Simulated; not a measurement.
Unnamed-code run on a (111) slab of ZrO2 (cut from a parent of space group no. 225; 9 atoms in the cell): self-consistent single point.

Level of theory: PBE, PAW files (plane waves; the unnamed code).

```
ZrO2
1.0
    3.61717     0.00000     0.00000
    1.80859     3.13256     0.00000
    0.00000     0.00000    21.38348
O Zr
6 3
Cartesian
  1.80858   1.04419   7.00001
  0.00000   0.00000   8.47669
  3.61717   2.08838   9.95339
  1.80858   1.04419  11.43009
  0.00000   0.00000  12.90679
  3.61717   2.08838  14.38347
  3.61717   2.08838   7.73830
  0.00000   0.00000  10.69170
  1.80858   1.04419  13.64510
```

Reference input (self-consistent single point, DFT, PBE, plane waves, PAW files): basis.ecutwfc = 30.9 Ry; kpoints.mp_grid.grid = 7 7 1; hamiltonian.xc = pbe; hamiltonian.pseudopotentials = {kind: paw} (the program's default PAW files); scf.occupations.method = fermi_dirac; scf.occupations.width = 0.0007 Ry. This run's input differs from it in these lines:

Input for the unnamed code:
```diff
@@ -19,3 +19,3 @@
   mp_grid:
-    grid: [7, 7, 1]
+    grid: [12, 12, 1]
 hamiltonian:
```

Output, abridged:

```
SCF iter   1: F=—  HF=-15984.234453 eV  |F-HF|=—  |Δ(HF+E_count)|=         —  Δρ=1.36e-1  dr2=5.01e1  ethr=3.10e-3  ⟨swp⟩=8.3  Hψ=3988  notcnv=0
all-band conjugate gradients solve this SCF's bands
preconditioner: auto → Resta (q_TF=auto, 2.229 Å⁻¹)
SCF iter   2: F=—  HF=-15971.929663 eV  |F-HF|=—  |Δ(HF+E_count)|=    1.23e1  Δρ=7.61e-2  dr2=7.65e0  ethr=3.10e-3  ⟨swp⟩=4.2  Hψ=2539  notcnv=0  defer=29
   [... lines left out ...]
SCF iter   9: F=—  HF=-15970.312847 eV  |F-HF|=—  |Δ(HF+E_count)|=   5.01e-4  Δρ=2.43e-4  dr2=1.39e-4  ethr=9.41e-8  ⟨swp⟩=3.6  Hψ=1980  notcnv=0  defer=19
SCF iter  10: F=—  HF=-15970.312817 eV  |F-HF|=—  |Δ(HF+E_count)|=   3.02e-5  Δρ=3.38e-5  dr2=2.46e-6  ethr=9.41e-8  ⟨swp⟩=2.0  Hψ=1286  notcnv=0  defer=19
SCF iter  11: F=—  HF=-15970.312816 eV  |F-HF|=—  |Δ(HF+E_count)|=   5.77e-7  Δρ=8.95e-6  dr2=1.08e-7  ethr=3.42e-9  ⟨swp⟩=2.8  Hψ=1699  notcnv=0  defer=19
SCF iter  12: F=-15970.312817 eV  HF=-15970.312817 eV  |F-HF|=3.69e-9  |Δ(HF+E_count)|=   1.31e-7  Δρ=2.80e-6  dr2=1.57e-8  ethr=1.39e-10  ⟨swp⟩=18.4  Hψ=4642  notcnv=0
SCF 1 converged in 12 iterations: F = -15970.312817 eV  dr2 = 1.57e-8
Free energy (F): -15970.312817 eV
Internal energy: -15970.312817 eV  (E = F + TS)
E sigma→0 (E₀):  -15970.312817 eV
Fermi energy:    2.872281 eV
--- Forces (eV/Å), atoms counted from 1 ---
  atom   1  O     -0.00000000    -0.00000000    -0.55954909
  atom   2  O     -0.00000000     0.00000000     0.30777709
  atom   3  O      0.00000000    -0.00000000    -0.39594571
  atom   4  O     -0.00000000     0.00000000     0.39594571
  atom   5  O      0.00000000    -0.00000000    -0.30777709
  atom   6  O      0.00000000     0.00000000     0.55954909
  atom   7  Zr    -0.00000000     0.00000000     0.85590284
  atom   8  Zr     0.00000000     0.00000000     0.00000000
  atom   9  Zr     0.00000000    -0.00000000    -0.85590284
--- Stress (GPa, compression-positive) ---
       -4.749689      -0.000000      -0.000000
       -0.000000      -4.749689      -0.000000
       -0.000000      -0.000000      -1.126531
  P = ⅓ Tr σ = -3.5420 GPa (-35.420 kbar)
  The stress holds the Pulay correction. Without it, at fixed plane waves, as pw.x and ABINIT print it: P = -3.7137 GPa
```

The run converged in 12 iterations. Against the reference run the free energy stays essentially unchanged (within 1 meV/atom), the largest force stays at 0.856 eV/Å and the gap on the mesh goes from 3.621 to 3.588 eV.

The starting cell has typed, rounded lattice constants, without a prior relaxation at this level. The slab is cut from that crystal, and its faces are unrelaxed. Its lattice was rescaled by up to half a per cent. Spin polarisation is off, though cut faces can carry moments; a gap of a slab can lie between surface states.
